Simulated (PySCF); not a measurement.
Gas-phase reaction: (CH₃)₂SiCl₂ + CH₂ ⇌ H₂CSiH₂ + 2 CH₂Cl

Method: PySCF energies plus ideal-gas RRHO corrections (1 bar). † marks an energy on the PBE0/def2-TZVP geometry and frequencies; other levels use their own. 6-31G* has spherical d functions here. Open shells (unrestricted): CH₂ (multiplicity 3), CH₂Cl (multiplicity 2); the rest are closed-shell singlets. B3LYP is the form with VWN-RPA correlation. H₂CSiH₂, CH₂Cl: computed as isolated molecules; such fragments, hydroxides, amides, oligomers or adducts are transient or little studied in the gas. Warning, point group unlike the PBE0 one: CH₂Cl (B3LYP/6-31G*, HF/6-31G*).

B3LYP/6-31G* gives ΔH°(298 K) = 446 kJ.

Q: What do r2SCAN/def2-TZVP†, ωB97M-V/def2-TZVP†, HF/6-31G* give?

A: r2SCAN/def2-TZVP†: 487 kJ; ωB97M-V/def2-TZVP†: 502 kJ; HF/6-31G*: 525 kJ. For scale, ΔH°(298 K) is 446 kJ at this level, 502 kJ at ωB97M-V/def2-TZVP†, and runs from 269 to 528 kJ over the 19 levels computed († marks an energy on the PBE0/def2-TZVP geometry).
